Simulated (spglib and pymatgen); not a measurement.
```cif
data_Be8Fe4
_chemical_formula_sum 'Be8 Fe4'
_space_group_name_H-M_alt 'P63/mmc'
_space_group_IT_number 194
_space_group_name_Hall '-P 6c 2c'
_cell_length_a 4.18835
_cell_length_b 4.18835
_cell_length_c 6.79927
_cell_angle_alpha 90.000
_cell_angle_beta 90.000
_cell_angle_gamma 120.000
loop_
_atom_site_label
_atom_site_type_symbol
_atom_site_symmetry_multiplicity
_atom_site_Wyckoff_symbol
_atom_site_fract_x
_atom_site_fract_y
_atom_site_fract_z
_atom_site_occupancy
Be1 Be 2 a 0.00000 0.00000 0.00000 1
Be2 Be 6 h 0.34058 0.17029 0.25000 1
Fe1 Fe 4 f 0.33333 0.66667 0.06147 1
```

How many optical modes are there at Γ, of which symmetry, and which show in IR and Raman spectra?

Point group 6/mmm, 12 atoms in the primitive cell, 36 modes. Γ = 2A1g + A2g + 2B1g + 2E1g + 3E2g + 3A2u + B1u + 3B2u + 4E1u + 3E2u. Acoustic: A2u + E1u. IR active: 2A2u + 3E1u. Raman active: 2A1g + 2E1g + 3E2g. Silent: A2g + 2B1g + B1u + 3B2u + 3E2u. (Labels as in phonopy's character tables, standard setting.)

Coordinates from mp-2225 of the Materials Project (computed, not measured). Worked out with spglib and pymatgen to 0.01 Å.
